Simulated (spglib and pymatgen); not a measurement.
LiHfS2 structure problem

```cif
data_Hf3Li3S6
_chemical_formula_sum 'Li3 Hf3 S6'
_space_group_name_H-M_alt 'R3m :H'
_space_group_IT_number 160
_space_group_name_Hall 'R 3 -2"'
_cell_length_a 3.54744
_cell_length_b 3.54744
_cell_length_c 19.51487
_cell_angle_alpha 90.000
_cell_angle_beta 90.000
_cell_angle_gamma 120.000
loop_
_atom_site_label
_atom_site_type_symbol
_atom_site_symmetry_multiplicity
_atom_site_Wyckoff_symbol
_atom_site_fract_x
_atom_site_fract_y
_atom_site_fract_z
_atom_site_occupancy
Li1 Li 3 a 0.00000 0.00000 0.16691 1
Hf1 Hf 3 a 0.00000 0.00000 0.99783 1
S1 S 3 a 0.00000 0.00000 0.41017 1
S2 S 3 a 0.00000 0.00000 0.58507 1
```

Q: Compute the powder pattern for Cu Kα1 radiation (λ = 1.54056 Å).

A: Simulated powder pattern, Cu Kα1, λ = 1.54056 Å (kinematic, ideal powder, no thermal factors, no anomalous dispersion; the 30 strongest lines at most, above 1 %, up to 2θ = 90°):

```csv
2θ (°),d (Å),I/Imax (%),hkl
13.60,6.505,100,(0003)
27.40,3.252,8.4,(0006)
29.41,3.035,24,(1 0 -1 1)
30.48,2.930,62,(0 1 -1 2)
34.47,2.600,20,(1 0 -1 4)
37.22,2.414,51,(0 1 -1 5)
41.62,2.168,5.4,(0009)
43.81,2.065,29,(1 0 -1 7)
47.56,1.910,11,(0 1 -1 8)
51.48,1.774,21,(1 1 -2 0)
53.50,1.711,20,(1 1 -2 3)
55.76,1.647,13,(1 0 -1 10)
56.54,1.626,5.1,(0 0 0 12)
59.29,1.557,7.2,(1 1 -2 6)
60.18,1.536,3.4,(0 1 -1 11)
60.40,1.531,3.7,(0 2 -2 1)
61.01,1.517,8.8,(2 0 -2 2)
63.43,1.465,3.8,(0 2 -2 4)
65.22,1.429,9.7,(2 0 -2 5)
68.26,1.373,7.9,(1 1 -2 9)
69.66,1.349,2.9,(1 0 -1 13)
69.85,1.345,7.3,(0 2 -2 7)
72.68,1.300,3.2,(2 0 -2 8)
74.72,1.269,4.1,(0 1 -1 14)
79.31,1.207,4.9,(0 2 -2 10)
79.97,1.199,11,(1 1 -2 12)
83.29,1.159,3.1,(2 1 -3 1)
83.83,1.153,7.4,(1 2 -3 2)
85.98,1.130,3.4,(2 1 -3 4)
87.59,1.113,9.1,(1 2 -3 5)
```

Coordinates from mp-1207212 of the Materials Project (computed, not measured). By spglib and pymatgen, symprec 0.01 Å.
